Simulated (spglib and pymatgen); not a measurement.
Space group Amm2 (No. 38); a = 4.0967 Å, b = 11.7553 Å, c = 6.3299 Å, α = 90.00°, β = 90.00°, γ = 90.00°

```tsv
atom	site	symmetry	x	y	z
Sc	4e	m..	0.5000	0.2167	0.1781
Sc	2b	mm2	0.5000	0.5000	0.0144
Ga	4d	m..	0.0000	0.1554	0.4593
Ga	2b	mm2	0.5000	0.5000	0.4989
Ga	4d	m..	0.0000	0.3710	0.3684
Co	2a	mm2	0.0000	0.0000	0.2003
```

Task: Expand the sites to the full conventional cell.

Result: 18 atoms, in fractional coordinates:

| atom | x | y | z |
|---|---|---|---|
| Sc | 0.5000 | 0.2167 | 0.1781 |
| Sc | 0.5000 | 0.2833 | 0.6781 |
| Sc | 0.5000 | 0.7167 | 0.6781 |
| Sc | 0.5000 | 0.7833 | 0.1781 |
| Sc | 0.5000 | 0.0000 | 0.5144 |
| Sc | 0.5000 | 0.5000 | 0.0144 |
| Ga | 0.0000 | 0.1554 | 0.4593 |
| Ga | 0.0000 | 0.3446 | 0.9593 |
| Ga | 0.0000 | 0.6554 | 0.9593 |
| Ga | 0.0000 | 0.8446 | 0.4593 |
| Ga | 0.5000 | 0.0000 | 0.9989 |
| Ga | 0.5000 | 0.5000 | 0.4989 |
| Ga | 0.0000 | 0.1290 | 0.8684 |
| Ga | 0.0000 | 0.3710 | 0.3684 |
| Ga | 0.0000 | 0.6290 | 0.3684 |
| Ga | 0.0000 | 0.8710 | 0.8684 |
| Co | 0.0000 | 0.0000 | 0.2003 |
| Co | 0.0000 | 0.5000 | 0.7003 |

Structure: Materials Project mp-1219418, relaxed with DFT. By spglib and pymatgen, symprec 0.01 Å.
